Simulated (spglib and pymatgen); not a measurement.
Cs$_{2}$Ti(WO$_{4}$)$_{3}$: trigonal, a = 7.3017 Å, b = 7.3017 Å, c = 17.7226 Å, α = 90.00°, β = 90.00°, γ = 120.00°.

Question: Compute d for (-1 3 2) and (-2 3 2) and their interplanar angle.

Answer: d(-1 3 2) = 2.308 Å, d(-2 3 2) = 2.308 Å, angle between normals 21.0°; both lie in the zone [0 -2 3].

Question: Give the spacings of the planes (1 -1 3) and (1 3 -1) and the angle between them.

Answer: d(1 -1 3) = 4.317 Å, d(1 3 -1) = 1.745 Å, angle between normals 105.1°; both lie in the zone [-2 1 1].

Question: Give the spacings of the planes (2 -2 1) and (0 3 -2) and the angle between them.

Answer: d(2 -2 1) = 3.113 Å, d(0 3 -2) = 2.051 Å, angle between normals 121.3°; both lie in the zone [146].

The structure is the DFT-relaxed one (GGA, GGA+U or r2SCAN) of Materials Project entry mp-1226157. Worked out with spglib and pymatgen to 0.01 Å.
